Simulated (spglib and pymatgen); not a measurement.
Space group Pm-3m (No. 221); a = b = c = 3.0285 Å, α = β = γ = 90.00°

| atom | site | symmetry | x | y | z |
|---|---|---|---|---|---|
| Ga | 1a | m-3m | 0.0000 | 0.0000 | 0.0000 |
| Ir | 1b | m-3m | 0.5000 | 0.5000 | 0.5000 |

The cell is strained by +3 % along [110]; perpendicular directions and fractional coordinates are kept.

Problem. Give the symmetry of the changed crystal and its independent sites.

Solution. Orthorhombic, point group mmm (order 8, from 48), Pearson symbol oS4. (No energy is implied.) Sites in one of the equivalent settings:

Space group Cmmm (No. 65); a = 4.2829 Å, b = 4.4114 Å, c = 3.0285 Å, α = 90.00°, β = 90.00°, γ = 90.00°

| atom | site | symmetry | x | y | z |
|---|---|---|---|---|---|
| Ga | 2a | mmm | 0.0000 | 0.0000 | 0.0000 |
| Ir | 2c | mmm | 0.0000 | 0.5000 | 0.5000 |

The structure is the DFT-relaxed one (GGA, GGA+U or r2SCAN) of Materials Project entry mp-11388. Worked out with spglib and pymatgen to 0.01 Å.
